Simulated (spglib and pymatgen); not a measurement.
Y4ZnGa3: a form to analyse

```cif
data_Ga6Y8Zn2
_chemical_formula_sum 'Y8 Zn2 Ga6'
_space_group_name_H-M_alt 'Imm2'
_space_group_IT_number 44
_space_group_name_Hall 'I 2 -2'
_cell_length_a 4.10050
_cell_length_b 4.29503
_cell_length_c 21.94404
_cell_angle_alpha 90.000
_cell_angle_beta 90.000
_cell_angle_gamma 90.000
loop_
_atom_site_label
_atom_site_type_symbol
_atom_site_symmetry_multiplicity
_atom_site_Wyckoff_symbol
_atom_site_fract_x
_atom_site_fract_y
_atom_site_fract_z
_atom_site_occupancy
Y1 Y 2 b 0.00000 0.50000 0.32020 1
Y2 Y 2 a 0.00000 0.00000 0.07120 1
Y3 Y 2 a 0.00000 0.00000 0.67970 1
Y4 Y 2 b 0.50000 0.00000 0.42810 1
Zn1 Zn 2 b 0.00000 0.50000 0.46290 1
Ga1 Ga 2 a 0.00000 0.00000 0.21280 1
Ga2 Ga 2 a 0.00000 0.00000 0.53840 1
Ga3 Ga 2 b 0.50000 0.00000 0.28680 1
```

List the strongest reflections for neutron radiation (λ = 1.5401 Å).

Simulated powder pattern, neutron, λ = 1.5401 Å (kinematic, ideal powder, no thermal factors, coherent scattering alone; the 30 strongest lines at most, above 1 %, up to 2θ = 90°):

```csv
2θ (°),d (Å),I/Imax (%),hkl
29.06,3.070,9.7,(015)
31.20,2.863,100,(112)
32.61,2.743,23,(008)
35.41,2.532,23,(017)
36.02,2.490,23,(107)
39.06,2.304,84,(116)
42.03,2.148,37,(020)
43.12,2.096,9.6,(109)
44.12,2.050,34,(200)
54.18,1.691,19,(028)
55.93,1.642,18,(208)
56.52,1.626,21,(127)
57.80,1.593,19,(217)
58.70,1.571,15,(0 1 13)
59.12,1.561,17,(1 0 13)
61.78,1.500,11,(129)
62.57,1.483,39,(220)
67.57,1.385,17,(0 1 15)
67.96,1.378,13,(1 0 15)
70.06,1.342,26,(132)
72.36,1.305,25,(228)
73.08,1.293,24,(312)
74.80,1.268,30,(136)
75.16,1.263,24,(1 2 13)
76.27,1.247,21,(2 1 13)
77.75,1.227,29,(316)
83.21,1.160,20,(1 2 15)
84.29,1.148,26,(2 1 15)
88.93,1.099,11,(237)
89.70,1.092,9.0,(0 3 13)
```

Coordinates from mp-1216077 of the Materials Project (computed, not measured). By spglib and pymatgen, symprec 0.01 Å.
